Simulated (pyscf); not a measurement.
7 gas-phase steps of one pattern: four-centre exchange on the singlet surface, Ge–S + H–H or Ge–Te + H–H or H–H + S–Si or H–H + S–Sn broken and Ge–H + H–S or Ge–H + H–Te or H–S + H–Si or H–S + H–Sn formed. Optimised with ωB97X-D3(BJ)/def2-SVP in PySCF. Electronic energies in kJ/mol, from the separated reactants; ΔE‡ at ωB97M-D3(BJ)/def2-TZVP, beside the barrier at B3LYP-D3(BJ)/def2-TZVP on the same structures. Rows were drawn at random from the steps of this pattern with a verified saddle, stable references and no exit in the data more than 5 kcal/mol lower.

| row | step | ΔE‡(B3LYP-D3(BJ)) | ΔE‡ |
|---|---|---|---|
| 1 | HS–GeH₂–SH (SMILES [SH][GeH2][SH]) + H₂ (SMILES [H][H]) → HS–GeH₃ (SMILES [SH][GeH3]) + H₂S (SMILES S) | 225.4 | 237.0 |
| 2 | HS–SnH₃ (SMILES [SH][SnH3]) + H₂ (SMILES [H][H]) → SnH₄ (SMILES [SnH4]) + H₂S (SMILES S) | 201.5 | 213.5 |
| 3 | HS–SnH₂–GeH₃ (SMILES [SH][SnH2][GeH3]) + H₂ (SMILES [H][H]) → H₃Ge–SnH₃ (SMILES [GeH3][SnH3]) + H₂S (SMILES S) | 199.8 | 212.8 |
| 4 | H₃Ge–TeH (SMILES [GeH3][TeH]) + H₂ (SMILES [H][H]) → TeH₂ (SMILES [TeH2]) + GeH₄ (SMILES [GeH4]) | 246.8 | 260.6 |
| 5 | H₃C–SnH₂–SH (SMILES [CH3][SnH2][SH]) + H₂ (SMILES [H][H]) → H₃C–SnH₃ (SMILES [CH3][SnH3]) + H₂S (SMILES S) | 195.6 | 206.9 |
| 6 | HS–SiH₂–SH (SMILES S[SiH2]S) + H₂ (SMILES [H][H]) → H₃Si–SH (SMILES [SiH3]S) + H₂S (SMILES S) | 220.8 | ? |
| 7 | H₂N–SiH(NH₂)–SH (SMILES N[SiH](N)S) + H₂ (SMILES [H][H]) → H₂N–SiH₂–NH₂ (SMILES N[SiH2]N) + H₂S (SMILES S) | 205.0 | 209.7 |

Fit ΔE‡ = a + b·ΔE‡(B3LYP-D3(BJ)) to the other rows and predict row 6.

Over the 6 complete rows the means are +212.3 (ΔE‡(B3LYP-D3(BJ))) and 223.4 (ΔE‡); least squares gives b = 1.06 and a = -1.7 kJ/mol, with residuals of 2.8 kJ/mol (root mean square; largest 5.9, row 7). For row 6: -1.7 + 1.06 × (+220.8) = 232.3 kJ/mol. The computed barrier is 227.9 kJ/mol, 4.4 under the line. The line follows these rows closely. Each barrier is that of the saddle found. Elements up to Kr have no core potential and no relativistic terms here. Elements past Kr carry the def2 core potentials, without spin-orbit coupling.
